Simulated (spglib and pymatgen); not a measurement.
Simulated powder pattern, Co Kα, λ = 1.79026 Å (kinematic, ideal powder, no thermal factors, no anomalous dispersion; the 14 strongest lines at most, above 1 %, up to 2θ = 90°):

| 2θ (°) | I/Imax (%) |
|---|---|
| 25.06 | 38 |
| 30.67 | 17 |
| 33.29 | 50 |
| 37.41 | 100 |
| 45.89 | 37 |
| 48.81 | 33 |
| 55.63 | 9.8 |
| 58.76 | 12 |
| 60.36 | 19 |
| 60.91 | 15 |
| 69.23 | 22 |
| 71.51 | 11 |
| 81.68 | 14 |
| 83.60 | 21 |

Task: To which candidate does the pattern belong?
A) PrSi2, I4₁/amd, origin choice 1 (No. 141), a = b = 4.3330 Å, c = 13.5367 Å, α = β = γ = 90.00°
B) Mg2Si, Fm-3m (No. 225), a = b = c = 6.3396 Å, α = β = γ = 90.00°
C) Si2Ni, Fm-3m (No. 225), a = b = c = 5.3863 Å, α = β = γ = 90.00°
D) Pr5Si3, I4/mcm (No. 140), a = b = 7.8932 Å, c = 13.9592 Å, α = β = γ = 90.00°

Result: A, PrSi2, I4₁/amd, origin choice 1 (No. 141), a = b = 4.3330 Å, c = 13.5367 Å, α = β = γ = 90.00°

Other candidates: Si2Ni, DFT-relaxed, Materials Project mp-2291; Mg2Si, DFT-relaxed, Materials Project mp-1367; Pr5Si3, DFT-relaxed, Materials Project mp-1105764.

The structure is the DFT-relaxed one (GGA, GGA+U or r2SCAN) of Materials Project entry mp-27760. By spglib and pymatgen, symprec 0.01 Å.
